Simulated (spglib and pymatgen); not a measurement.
Space group Immm (No. 71); a = 4.3771 Å, b = 8.9173 Å, c = 13.1009 Å, α = β = γ = 90.00°

```
atom  site  symmetry       x       y       z
----  ----  --------  ------  ------  ------
Yb      2a       mmm  0.0000  0.0000  0.0000
Yb      4i       mm2  0.0000  0.0000  0.2956
Zn      2d       mmm  0.0000  0.5000  0.0000
Zn      4h       m2m  0.0000  0.1846  0.5000
Zn      8l       m..  0.0000  0.3570  0.3371
Zn      8l       m..  0.0000  0.2883  0.1341
```

**Question.** Expand the sites to the full conventional cell.

**Answer.** 28 atoms, in fractional coordinates:

```tsv
atom	x	y	z
Yb	0.0000	0.0000	0.0000
Yb	0.5000	0.5000	0.5000
Yb	0.0000	0.0000	0.2956
Yb	0.0000	0.0000	0.7044
Yb	0.5000	0.5000	0.2044
Yb	0.5000	0.5000	0.7956
Zn	0.0000	0.5000	0.0000
Zn	0.5000	0.0000	0.5000
Zn	0.0000	0.1846	0.5000
Zn	0.0000	0.8154	0.5000
Zn	0.5000	0.3154	0.0000
Zn	0.5000	0.6846	0.0000
Zn	0.0000	0.3570	0.3371
Zn	0.0000	0.3570	0.6629
Zn	0.0000	0.6430	0.3371
Zn	0.0000	0.6430	0.6629
Zn	0.5000	0.1430	0.1629
Zn	0.5000	0.1430	0.8371
Zn	0.5000	0.8570	0.1629
Zn	0.5000	0.8570	0.8371
Zn	0.0000	0.2883	0.1341
Zn	0.0000	0.2883	0.8659
Zn	0.0000	0.7117	0.1341
Zn	0.0000	0.7117	0.8659
Zn	0.5000	0.2117	0.3659
Zn	0.5000	0.2117	0.6341
Zn	0.5000	0.7883	0.3659
Zn	0.5000	0.7883	0.6341
```

Coordinates from mp-1104142 of the Materials Project (computed, not measured). (spglib and pymatgen; tolerance 0.01 Å.)
